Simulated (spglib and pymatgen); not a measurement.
Total pair distribution g(r) of the ideal crystal, all pairs weighted alike, broadened by a Gaussian of σ = 0.08 Å:

```
r (Å)  g(r)
-----  ----
2.3    0.00
2.4    0.11
2.5    1.03
2.6    2.63
2.7    3.37
2.8    2.31
2.9    0.66
3.0    1.28
3.1    2.75
3.2    2.37
3.3    1.27
3.4    0.85
3.5    0.61
3.6    0.77
3.7    0.64
3.8    0.62
3.9    0.52
4.0    0.16
4.1    0.07
4.2    0.54
4.3    1.22
4.4    1.08
4.5    1.22
4.6    1.23
4.7    0.99
4.8    0.97
4.9    0.58
5.0    0.86
5.1    1.29
5.2    1.03
5.3    1.09
5.4    1.31
5.5    1.30
5.6    1.22
5.7    1.31
5.8    1.12
5.9    0.77
6.0    0.97
```

Task: Pick the candidate that matches the pair distribution.
(A) Yb3Ga9Pd2, Immm (No. 71), a = 4.3068 Å, b = 9.6984 Å, c = 12.4516 Å, α = β = γ = 90.00°
(B) YbGa2Pd, Cmcm (No. 63), a = 4.4351 Å, b = 9.8686 Å, c = 6.8838 Å, α = β = γ = 90.00°
(C) YbIn2Pd, Cmcm (No. 63), a = 4.4862 Å, b = 10.2507 Å, c = 7.9584 Å, α = β = γ = 90.00°
(D) YbSn2Pd, Cmcm (No. 63), a = 4.4416 Å, b = 11.1080 Å, c = 7.5575 Å, α = β = γ = 90.00°

Result: A, Yb3Ga9Pd2, Immm (No. 71), a = 4.3068 Å, b = 9.6984 Å, c = 12.4516 Å, α = β = γ = 90.00°

Other candidates: YbSn2Pd, DFT-relaxed, Materials Project mp-16641; YbGa2Pd, DFT-relaxed, Materials Project mp-972051; YbIn2Pd, DFT-relaxed, Materials Project mp-20240.

Structure: Materials Project mp-1104297, relaxed with DFT. Worked out with spglib and pymatgen to 0.01 Å.
